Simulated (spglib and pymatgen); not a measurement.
YbCu$_{4}$Au structure problem

An unreduced description of a crystal follows.

```cif
data_AuCu4Yb
_chemical_formula_sum 'Au1 Cu4 Yb1'
_space_group_name_H-M_alt 'P 1'
_space_group_IT_number 1
_cell_length_a 4.99675
_cell_length_b 4.99675
_cell_length_c 4.99676
_cell_angle_alpha 120.000
_cell_angle_beta 90.000
_cell_angle_gamma 120.000
loop_
_space_group_symop_operation_xyz
  'x, y, z'
loop_
_atom_site_label
_atom_site_type_symbol
_atom_site_fract_x
_atom_site_fract_y
_atom_site_fract_z
_atom_site_occupancy
Au1 Au 0.48717 0.84296 0.89293 1
Cu1 Cu 0.86211 0.09308 0.51799 1
Cu2 Cu 0.86211 0.59284 0.51799 1
Cu3 Cu 0.36235 0.09308 0.51799 1
Cu4 Cu 0.86211 0.59284 0.01775 1
Yb1 Yb 0.23717 0.34296 0.14293 1
```

Problem. Find the space group, the conventional cell and the occupied Wyckoff positions.

Solution. Cubic, point group -43m, Pearson symbol cF24; the primitive cell holds 6 atoms. Sites, in one of the equivalent choices of origin:

Space group F-43m (No. 216); a = 7.0665 Å, b = 7.0665 Å, c = 7.0665 Å, α = 90.00°, β = 90.00°, γ = 90.00°

```tsv
atom	site	symmetry	x	y	z
Yb	4a	-43m	0.0000	0.0000	0.0000
Cu	16e	.3m	0.3751	0.3751	0.3751
Au	4d	-43m	0.7500	0.7500	0.7500
```

The structure is the DFT-relaxed one (GGA, GGA+U or r2SCAN) of Materials Project entry mp-1077165. By spglib and pymatgen, symprec 0.01 Å.
